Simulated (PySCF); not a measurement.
Computed shifts of a molecule C3H7FOSi, HF/pcSseg-1 (PySCF), GIAO, gas phase, equivalent atoms averaged, in ppm (number of nuclei): ¹³C: 212.5 (1), 90.1 (1), -4.6 (1). ²⁹Si: -33.8 (1). ¹⁹F: -229.6 (1). ¹H: 10.24 (1), 5.26 (1), 4.35 (2), 1.03 (3). References: ¹³C against TMS (σ = 192.6 ppm); ²⁹Si against TMS (σ = 393.8 ppm); ¹⁹F against CFCl3 (σ = 238.5 ppm); ¹⁷O against H2O (σ = 333.0 ppm); ¹H against TMS (σ = 31.99 ppm), references at their B3LYP-D3(BJ)/def2-TZVP geometries, non-relativistic. Geometry: PBE-D3(BJ)/def2-SVP. One conformer was computed; it need not be the lowest.

Problem. Identify the compound among the candidates.
A) C[SiH2][C@@H](F)C=O
B) C[Si@@H](O)/C=C/F
C) C=CO[Si@@H](C)F
D) C[C@H]1C[Si@H](F)O1

Solution. A, C[SiH2][C@@H](F)C=O
